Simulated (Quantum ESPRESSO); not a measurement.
Band energies of CaGaGeH

```
CELL_PARAMETERS angstrom
      4.10535     0.00000     0.00000
     -2.05268     3.55534     0.00000
      0.00000     0.00000     4.63886
ATOMIC_POSITIONS crystal
  H  0.00000 0.00000 0.93691
  Ca 0.33333 0.66667 0.99699
  Ga 0.00000 0.00000 0.56238
  Ge 0.66667 0.33333 0.42253
```

PBE (pw.x of Quantum ESPRESSO, ONCV potentials, no spin-orbit coupling); path ΓMKΓALHA,LM,KH; energies in eV from the valence-band maximum.

```
k (1/Å)  point  band 15  band 16  band 17  band 18  band 19  band 20  band 21  band 22
-------  -----  -------  -------  -------  -------  -------  -------  -------  -------
0.00         Γ   -11.21    -5.00    -2.29    -0.85    -0.85     0.92     3.12     3.12
0.22             -11.03    -5.14    -2.27    -1.74    -1.07     1.61     2.42     2.95
0.55             -10.14    -6.28    -3.22    -1.73    -1.59     0.74     2.18     2.64
0.88         M    -9.06    -7.69    -3.48    -2.03    -1.09     0.37     1.57     2.48
1.14              -8.86    -7.70    -3.82    -2.79    -1.03     0.78     1.95     2.78
1.39         K    -8.41    -7.95    -4.40    -2.93    -0.93     0.51     2.30     3.20
1.50              -8.63    -7.75    -4.29    -2.93    -0.97     0.59     2.22     3.27
1.80              -9.91    -6.46    -3.24    -2.74    -1.45     1.58     1.98     2.57
2.11             -10.87    -5.30    -2.40    -1.91    -1.41     1.91     2.26     2.81
2.31             -11.18    -5.02    -2.27    -1.14    -0.90     1.22     2.73     3.05
2.41         Γ   -11.21    -5.00    -2.29    -0.85    -0.85     0.92     3.12     3.12
2.64             -11.08    -5.67    -1.65    -0.72    -0.72     1.11     2.36     2.36
2.98             -10.64    -7.03    -0.23    -0.23    -0.22     1.08     1.50     1.50
3.09         A   -10.58    -7.16    -0.15    -0.15     0.00     0.92     1.41     1.41
3.19             -10.55    -7.13    -0.76    -0.31    -0.14     1.21     1.57     1.77
3.48             -10.12    -6.77    -3.44    -1.38    -1.27     1.35     2.46     2.63
3.78              -9.27    -6.68    -5.08    -2.17    -2.11     1.23     2.87     3.49
3.98         L    -8.89    -7.02    -5.20    -2.37    -2.25     1.20     2.78     3.79
4.08              -8.86    -7.03    -5.19    -2.51    -2.29     1.47     2.70     3.79
4.28              -8.61    -7.19    -5.09    -3.35    -2.18     2.10     2.79     3.76
4.49         H    -8.33    -7.42    -5.02    -3.74    -2.11     1.72     3.42     3.77
4.58              -8.44    -7.32    -5.03    -3.67    -2.11     1.81     3.31     3.76
4.86              -9.37    -6.59    -4.83    -2.90    -1.90     2.34     2.75     3.30
5.04              -9.94    -6.66    -3.87    -2.10    -1.38     1.86     2.71     2.88
5.32             -10.48    -7.06    -1.55    -0.71    -0.36     1.33     1.94     2.23
5.51         A   -10.58    -7.16    -0.15    -0.15     0.00     0.92     1.41     1.41
5.51         L    -8.89    -7.02    -5.20    -2.37    -2.25     1.20     2.78     3.79
5.84              -8.98    -7.42    -4.38    -2.14    -1.74     0.54     2.36     3.18
6.07              -9.05    -7.66    -3.62    -2.04    -1.18     0.44     1.48     2.70
6.18         M    -9.06    -7.69    -3.48    -2.03    -1.09     0.37     1.57     2.48
6.18         K    -8.41    -7.95    -4.40    -2.93    -0.93     0.51     2.30     3.20
6.28              -8.41    -7.93    -4.37    -3.08    -1.01     0.71     2.40     3.22
6.57              -8.36    -7.67    -4.32    -4.02    -1.73     2.58     2.59     3.25
6.86         H    -8.33    -7.42    -5.02    -3.74    -2.11     1.72     3.42     3.77
```

The PBE gap is indirect, 0.37 eV, from A to M; the smallest direct gap is 0.92 eV.

Spin-orbit splittings are left out.

Geometry relaxed with PBEsol.
